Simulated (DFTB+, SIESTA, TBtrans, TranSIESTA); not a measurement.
# tetrasilanedithiolate between two Ag chains: electron transport, part 3 of 5

Which level of theory is enough for the transmission of tetrasilanedithiolate between two Ag chains? The current runs along the third cell vector; the first and last atoms are layers of the leads.

SIESTA 5.4.2, TranSIESTA 5.4.2, TBtrans 5.4.2, DFTB+ 25.1 and DFTB+ 25.1, with a numpy script; PBE, numerical atomic orbitals (DZP), PseudoDojo norm-conserving files converted to PSML; other levels are named step by step (the session's first sound run).

So far. Step 2 (The electrode): SIESTA lists orbital radii in bohr. The longest on the lead's atoms, 6.90 bohr, is 3.65 Å, so two such orbitals overlap up to 7.30 Å; the nearest atoms of layers two apart are 10.64 Å apart. The projectors of the pseudopotentials let the Hamiltonian reach a little farther than the overlap. Step 3 (The junction at zero bias, case PBE, DZP): The open region is not held to a fixed charge; it ends 0.019 electron over neutrality, which is small.

## (4) T(E) at 0 V, case PBE, DZP

This step: PBE, numerical atomic orbitals (DZP), PseudoDojo norm-conserving files converted to PSML; open system by non-equilibrium Green functions (TBtrans 5.4.2).

T(E) comes from the Green function of the saved Hamiltonian with both leads attached, energy by energy.

Input file TBT.fdf:

```
TS.Voltage 0 eV
%block TBT.k
  1 0 0 0.0
  0 1 0 0.0
  0 0 1 0.0
%endblock TBT.k
%block TBT.Contour.line
  from -2.0125 eV to 2.0125 eV
  delta 0.025 eV
  method mid-rule
%endblock TBT.Contour.line
TBT.T.Bulk true
TBT.DOS.Gf true
TBT.T.Eig 3
TBT.Elecs.Eta 0.0001 eV
TBT.DOS.A true
TBT.Current.Orb true
%include DEV.fdf
```

On the command line:

```
$ OMP_NUM_THREADS=1 tbtrans TBT.fdf > dzp.tbt0.out
```

What it wrote:

```text
[set-up: chosen lines alone; mixer, timer, moment and ruler lines and repeats of a warning are left out throughout]
                           *  WELCOME TO TBtrans  *
reinit: Reading from file TBT.fdf
reinit: System Label: DEV
tbt: Number of transport k-points = 1
tbt: Electronic temperature (reference)             =  300.0000 K
tbt: No applied bias
tbt:           >> Electrodes <<
tbt: >> Left
tbt:   Chemical shift                               =    0.000000 eV
tbt:   Electronic temperature                       =  300.000000 K
tbt:   Electrode self-energy imaginary Eta          =  0.1000E-03 eV
tbt: >> Right
tbt:   Chemical shift                               =    0.000000 eV
tbt:   Electronic temperature                       =  300.000000 K
tbt:   Electrode self-energy imaginary Eta          =  0.1000E-03 eV
ts:              >> TBtrans contour <<
 Left principal cell is perfect!
 Right principal cell is perfect!
Region (18): [A]-device
  [ 4 -- 21 ]
  [ 1 -- 3 ]
  [ 4 -- 5 ]
  [ 22 -- 24 ]
  [ 20 -- 21 ]
Region (4): [TRI] device region
tbt: [memory] sum of electrode and sparse: 1.367 MB
tbt: Estimated file size of DEV.TBT.nc: 12.192 MB
[...]
Currents (ensure entire Fermi function window):
Left -> Right, V [V] / I [A]:  0.00000     V /  0.00000     A
Left -> Right, V [V] / P [W]:  0.00000     V /  0.00000     W
```

Run time: 3.2 s. Hardware: 1 MPI rank of Intel Xeon 6975P-C (Granite Rapids), shared host; peak memory 0.21 GiB.

This step gave:

- transmission at the Fermi level: 0.1084
- open channels of the lead: 0.9997
- conductance: 0.1921 G₀
- thermopower: 94.45 μV/K

One spin; set to 0 where a lead has no channel. Table of transmission by energy, zero at the Fermi level:

```
energy (eV)  transmission
     -2.000         0.648
     -1.800         0.950
     -1.725         0.999
     -1.600         0.568
     -1.400             0
     -1.200             0
     -1.000        0.0601
     -0.850         0.876
     -0.800         0.438
     -0.600       0.00239
     -0.400         0.152
     -0.200       0.00849
     -0.050         0.750
      0.000         0.108
      0.200       0.00468
      0.400       0.00170
      0.600        8.9e-4
      0.800        5.4e-4
      1.000        3.5e-4
      1.200        2.3e-4
      1.400        1.6e-4
      1.600        1.1e-4
      1.800        7.0e-5
      2.000        4.2e-5
```

Mulliken DOS an atom, one spin over height of the atomic layer and energy from the Fermi level.

log10 of the mean of each cell in states/eV. Values, 12 rows by 10 columns:
```
-1.2 -0.9 -1.6 -2.5 -3.7 -3.7 -2.5 -1.6 -0.9 -1.2
-1.2 -0.8 -1.5 -2.4 -3.6 -3.6 -2.4 -1.5 -0.8 -1.2
-1.3 -0.8 -1.5 -2.4 -3.5 -3.5 -2.4 -1.5 -0.8 -1.3
-1.1 -0.7 -1.3 -2.3 -3.3 -3.3 -2.3 -1.3 -0.7 -1.1
-0.9 -0.7 -1.2 -2.2 -3.0 -3.0 -2.2 -1.2 -0.7 -0.9
-0.6 -0.7 -0.8 -1.9 -2.1 -2.1 -1.9 -0.8 -0.7 -0.6
-0.4 -0.6  0.1 -1.1 -1.1 -1.1 -1.1  0.1 -0.6 -0.4
-0.4 -0.8 -0.2 -1.5 -2.0 -2.0 -1.5 -0.2 -0.8 -0.4
-0.3 -0.1  0.2 -1.0 -1.8 -1.8 -1.0  0.2 -0.1 -0.3
-1.0 -1.5 -1.4 -2.5 -3.1 -3.1 -2.5 -1.4 -1.5 -1.0
 0.0 -0.4 -0.7 -1.4 -1.3 -1.3 -1.4 -0.7 -0.4  0.0
 0.3 -0.1 -0.6 -1.2 -1.2 -1.2 -1.2 -0.6 -0.1  0.3
```
Columns: height of the atomic layer (Å) from 9.31 to 26.4 (not evenly spaced); rows upwards: energy from the Fermi level (eV) from -2 to 2.

One spin. Open channels of the lead against energy, zero at the Fermi level:

```
energy (eV)  open channels of the lead
     -2.000                       3.00
     -1.900                       3.00
     -1.800                       3.00
     -1.700                       3.00
     -1.600                      0.999
     -1.500                      0.998
     -1.400                     7.3e-8
     -1.300                     3.6e-9
     -1.200                     1.5e-8
     -1.100                      0.992
     -1.000                      0.999
     -0.900                      0.999
     -0.800                      0.999
     -0.700                      0.999
     -0.600                      0.999
     -0.500                      0.999
     -0.400                      1.000
     -0.300                      1.000
     -0.200                      1.000
     -0.100                      1.000
      0.000                      1.000
      0.100                      1.000
      0.200                      1.000
      0.300                      1.000
      0.400                      1.000
      0.500                      1.000
      0.600                      1.000
      0.700                      1.000
      0.800                      1.000
      0.900                      1.000
      1.000                      1.000
      1.100                      1.000
      1.200                      1.000
      1.300                      1.000
      1.400                      1.000
      1.500                      1.000
      1.600                      1.000
      1.700                      1.000
      1.800                      1.000
      1.900                      1.000
      2.000                      1.000
```

The density of states, device has structure finer than the step of the table below, so its rows give means over 0.1 eV, whole bins alone (the curve runs from -2 to 2 eV). Peaks (eV: height): -1.60: 8.14, -0.82: 9.42, -0.40: 13.0, -0.05: 18.1.

One spin; device region. Table of density of states, device by energy, zero at the Fermi level; means over each step:

```
energy (eV)  density of states, device (states/eV)
       -1.9                                   6.89
       -1.8                                   7.03
       -1.7                                   7.31
       -1.6                                   7.10
       -1.5                                   2.72
       -1.4                                0.00119
       -1.3                                 4.1e-4
       -1.2                                 4.0e-4
       -1.1                                  0.459
       -1.0                                   2.97
       -0.9                                   7.99
       -0.8                                   7.59
       -0.7                                   2.78
       -0.6                                   1.82
       -0.5                                   1.79
       -0.4                                   6.45
       -0.3                                   1.86
       -0.2                                   1.70
       -0.1                                   4.87
        0.0                                   6.55
        0.1                                   1.43
        0.2                                   1.15
        0.3                                   1.01
        0.4                                  0.904
        0.5                                  0.819
        0.6                                  0.750
        0.7                                  0.692
        0.8                                  0.645
        0.9                                  0.606
        1.0                                  0.575
        1.1                                  0.550
        1.2                                  0.531
        1.3                                  0.516
        1.4                                  0.504
        1.5                                  0.495
        1.6                                  0.488
        1.7                                  0.482
        1.8                                  0.478
        1.9                                  0.475
```

The eigenchannel transmission, channel 1 by energy, zero at the Fermi level:

energy (eV), eigenchannel transmission, channel 1 and a bar:
```
   -2.000      0.648 ###################
   -1.900      0.795 ########################
   -1.800      0.950 #############################
   -1.700      0.998 ##############################
   -1.600      0.568 #################
   -1.500      0.022 #
   -1.400      0.000 
   -1.300      0.000 
   -1.200      0.000 
   -1.100      0.001 
   -1.000      0.060 ##
   -0.900      0.684 #####################
   -0.800      0.438 #############
   -0.700      0.018 #
   -0.600      0.002 
   -0.500      0.002 
   -0.400      0.152 #####
   -0.300      0.007 
   -0.200      0.008 
   -0.100      0.054 ##
    0.000      0.108 ###
    0.100      0.012 
    0.200      0.005 
    0.300      0.003 
    0.400      0.002 
    0.500      0.001 
    0.600      0.001 
    0.700      0.001 
    0.800      0.001 
    0.900      0.000 
    1.000      0.000 
    1.100      0.000 
    1.200      0.000 
    1.300      0.000 
    1.400      0.000 
    1.500      0.000 
    1.600      0.000 
    1.700      0.000
```

The conductance is 0.192 G0. That is a thermal mean; T at the Fermi level itself gives 0.108 G0. By hand: With G0 = 2e²/h = 77.48 µS, G = 0.192 × 77.48 µS = 14.9 µS, a resistance of 67.2 kΩ. The shot noise follows from the channels: F = ΣT(1 − T)/ΣT = 0.0966 / 0.108 = 0.89.

## (5) Self-consistent junction, 0 V, case basis SZP

This step: PBE, numerical atomic orbitals (SZP), PseudoDojo norm-conserving files converted to PSML; open system by non-equilibrium Green functions (TranSIESTA 5.4.2).

Changed here: basis SZP. A smaller basis is cheaper as a rule and a larger one more complete; the conductance shows what that is worth. The electrode was run again at this level first.

Input file DEV.fdf:

```
SystemLabel DEV
NumberOfAtoms 24
NumberOfSpecies 4
%block ChemicalSpeciesLabel
  1 47 Ag
  2 16 S
  3 14 Si
  4 1 H
%endblock ChemicalSpeciesLabel
LatticeConstant 1.0 Ang
%block LatticeVectors
  10.868735 0.000000 0.000000
  0.000000 12.791949 0.000000
  0.000000 0.000000 35.689815
%endblock LatticeVectors
AtomicCoordinatesFormat Ang
%block AtomicCoordinatesAndAtomicSpecies
  5.434367 6.395974 1.330000 1
  5.434367 6.395974 3.990000 1
  5.434367 6.395974 6.650000 1
  5.434367 6.395974 9.310000 1
  5.434367 6.395974 11.970000 1
  4.726774 8.301382 13.319938 2
  4.083906 8.330435 15.367373 3
  3.252162 9.541943 15.580741 4
  3.250000 7.122021 15.591680 4
  6.718587 7.103863 16.587419 4
  6.748294 9.519313 16.596529 4
  5.882937 8.321900 16.789673 3
  4.985758 8.321909 18.900131 3
  4.120410 9.519330 19.093267 4
  4.150094 7.103884 19.102388 4
  7.618695 7.122024 20.098127 4
  7.616530 9.541949 20.109065 4
  6.784787 8.330439 20.322431 3
  6.141919 8.301390 22.369865 2
  5.434367 6.395974 23.719815 1
  5.434367 6.395974 26.379815 1
  5.434367 6.395974 29.039815 1
  5.434367 6.395974 31.699815 1
  5.434367 6.395974 34.359815 1
%endblock AtomicCoordinatesAndAtomicSpecies
XC.Functional GGA
XC.Authors PBE
PAO.BasisSize SZP
PAO.EnergyShift 0.01 Ry
PAO.SplitNorm 0.15
Mesh.Cutoff 300 Ry
ElectronicTemperature 300 K
Spin non-polarized
MaxSCFIterations 200
SCF.MustConverge true
SCF.DM.Tolerance 0.002
SCF.H.Tolerance 0.03 eV
TS.SCF.DM.Tolerance 0.0001
TS.SCF.H.Tolerance 2.205e-04 Ry
SCF.Mixer.Method Pulay
SCF.Mixer.Weight 0.1
SCF.Mixer.History 10
WriteMullikenPop 1
%block kgrid.MonkhorstPack
  1 0 0 0.0
  0 1 0 0.0
  0 0 5 0.0
%endblock kgrid.MonkhorstPack
%block TS.Elecs
  Left
  Right
%endblock TS.Elecs
%block TS.Elec.Left
  HS ELEC.TSHS
  chemical-potential Left
  semi-inf-direction -A3
  electrode-position 1
  bulk true
  Eta 0.0001 eV
  Out-of-core true
  tbt.Out-of-core false
%endblock TS.Elec.Left
%block TS.Elec.Right
  HS ELEC.TSHS
  chemical-potential Right
  semi-inf-direction +A3
  electrode-position end -1
  bulk true
  Eta 0.0001 eV
  Out-of-core true
  tbt.Out-of-core false
%endblock TS.Elec.Right
%block TS.ChemPots
  Left
  Right
%endblock TS.ChemPots
%block TS.ChemPot.Left
  mu V/2
  contour.eq
    begin
      C-Left
      T-Left
    end
%endblock TS.ChemPot.Left
%block TS.Contour.C-Left
  part circle
  from -110.0 eV + V/2 to -10 kT + V/2
  points 40
  method g-legendre
%endblock TS.Contour.C-Left
%block TS.Contour.T-Left
  part tail
  from prev to inf
  points 10
  method g-fermi
%endblock TS.Contour.T-Left
%block TS.ChemPot.Right
  mu -V/2
  contour.eq
    begin
      C-Right
      T-Right
    end
%endblock TS.ChemPot.Right
%block TS.Contour.C-Right
  part circle
  from -110.0 eV - V/2 to -10 kT - V/2
  points 40
  method g-legendre
%endblock TS.Contour.C-Right
%block TS.Contour.T-Right
  part tail
  from prev to inf
  points 10
  method g-fermi
%endblock TS.Contour.T-Right
TS.Elecs.Neglect.Principal true
TS.Contours.Eq.Pole 2.5 eV
%block TS.Contours.nEq
  neq
%endblock TS.Contours.nEq
%block TS.Contour.nEq.neq
  part line
  from -|V|/2 - 5 kT to |V|/2 + 5 kT
  delta 0.02 eV
  method mid-rule
%endblock TS.Contour.nEq.neq
Diag.ParallelOverK true
SaveElectrostaticPotential true
DM.UseSaveDM true
SolutionMethod transiesta
TS.Voltage 0 eV
TS.SCF.dQ.Converge false
TS.Contours.nEq.Eta 0.005 eV
```

On the command line:

```
$ OMP_NUM_THREADS=1 siesta DEV.fdf > szp.scf0.out
```

What it wrote:

```text
[...]
initatomlists: Number of atoms, orbitals, and projectors:     24   216   328
siesta: k-grid: Number of k-points = 3
ts: Voltage                                         =    0.0000 Volts
Attempting to read DM, EDM from TSDE file... Failed...
Attempting to read DM from file... Failed...
InitMesh: MESH = 120 x 144 x 384 = 6635520
[...]
iscf     Eharris(eV)        E_KS(eV)     FreeEng(eV)     dDmax    Ef(eV) dHmax(eV)
[...]
ts-scf:   10   -51775.251530   -51775.296097   -51775.296097  0.004122 -3.647335  0.019215
[...]
ts-q:   111.656    56.552     0.425    56.552     0.425  0.122E-01
ts-scf:   13   -51775.287600   -51775.288916   -51775.288916  0.000088 -3.647335  0.001950
[...]
SCF Convergence by DM+H criterion
max |DM_out - DM_in|         :     0.0000884275
max |H_out - H_in|      (eV) :     0.0019496056
     Q(TS) - Q(dev)          :     0.0121749178
SCF cycle converged after 13 iterations
Total charge                  [Q]  :    226.01217
Excess charge                [dQ]  :  1.21749E-02
siesta:         Total =  -43324.628779
siesta:         Fermi =      -3.647335
dhscf: Vacuum level (max, mean) =    1.499422    0.510674 eV
Job completed
```

It took 2.9 min on 1 MPI rank; peak memory 1 GiB.

Numbers from this step:

```
orbitals                         : 216
excess charge of the open region : 0.0122 e
```

The open region is not held to a fixed charge; it ends 0.012 electron over neutrality, which is small. The largest force on an atom between the electrode layers and over 3 Å from them is 1.8 eV/Å, so this geometry lies well off its minimum at this level.

## (6) Transmission at zero bias, case basis SZP

This step: PBE, numerical atomic orbitals (SZP), PseudoDojo norm-conserving files converted to PSML; open system by non-equilibrium Green functions (TBtrans 5.4.2).

TBT.fdf is that of step 4.

On the command line:

```
$ OMP_NUM_THREADS=1 tbtrans TBT.fdf > szp.tbt0.out
```

What it wrote:

```text
[set-up: chosen lines alone; mixer, timer, moment and ruler lines and repeats of a warning are left out throughout]
                           *  WELCOME TO TBtrans  *
reinit: Reading from file TBT.fdf
reinit: System Label: DEV
tbt: Number of transport k-points = 1
tbt: Electronic temperature (reference)             =  300.0000 K
tbt: No applied bias
tbt:           >> Electrodes <<
tbt: >> Left
tbt:   Chemical shift                               =    0.000000 eV
tbt:   Electronic temperature                       =  300.000000 K
[...]
tbt:   Electronic temperature                       =  300.000000 K
tbt:   Electrode self-energy imaginary Eta          =  0.1000E-03 eV
ts:              >> TBtrans contour <<
 Left principal cell is perfect!
 Right principal cell is perfect!
Region (18): [A]-device
  [ 4 -- 21 ]
  [ 1 -- 3 ]
  [ 4 -- 5 ]
  [ 22 -- 24 ]
  [ 20 -- 21 ]
Region (4): [TRI] device region
tbt: [memory] sum of electrode and sparse: 770.164 kB
tbt: Estimated file size of DEV.TBT.nc: 6.960 MB
[...]
Currents (ensure entire Fermi function window):
Left -> Right, V [V] / I [A]:  0.00000     V /  0.00000     A
Left -> Right, V [V] / P [W]:  0.00000     V /  0.00000     W
```

The job ended after 2.8 s (1 MPI rank; peak memory 0.22 GiB).

One spin; set to 0 where a lead has no channel. Transmission against energy, zero at the Fermi level:

```
energy (eV)  transmission
     -2.000         0.800
     -1.925         1.000
     -1.900         0.965
     -1.800         0.466
     -1.700         0.208
     -1.600         0.107
     -1.500        0.0600
     -1.400        0.0386
     -1.300        0.0244
     -1.200       0.00990
     -1.100        6.1e-4
     -1.000             0
     -0.900        0.0109
     -0.800         0.955
     -0.700        0.0312
     -0.600       0.00214
     -0.500        7.9e-4
     -0.400       0.00574
     -0.350         0.312
     -0.300        0.0102
     -0.200       0.00899
     -0.100         0.104
     -0.075         0.554
      0.000        0.0410
      0.100       0.00777
      0.200       0.00358
      0.300       0.00217
      0.400       0.00149
      0.500       0.00110
      0.600        8.4e-4
      0.700        6.6e-4
      0.800        5.4e-4
      0.900        4.4e-4
      1.000        3.6e-4
      1.100        3.1e-4
      1.200        2.6e-4
      1.300        2.2e-4
      1.400        1.9e-4
      1.500        1.6e-4
      1.600        1.3e-4
      1.700        1.1e-4
      1.800        9.3e-5
      1.900        7.7e-5
      2.000        6.2e-5
```

The conductance is 0.106 G0, 0.55 times that of the case PBE, DZP. That is a thermal mean; T at the Fermi level itself gives 0.0410 G0.

[end of part 3 of 5]

[Logs are printed without paths, hosts, clocks, repeated set-up lines and the standing remarks that a program may print on its own settings, such as how far it seeks lower states.]

[Hosts, paths, dates, database ids (printed as entryN), source tags and the programs' standing remarks are cut or masked in the printed files.]

[The hand estimate by Mott's formula is printed only where it lies within 25 % of the full integral.]
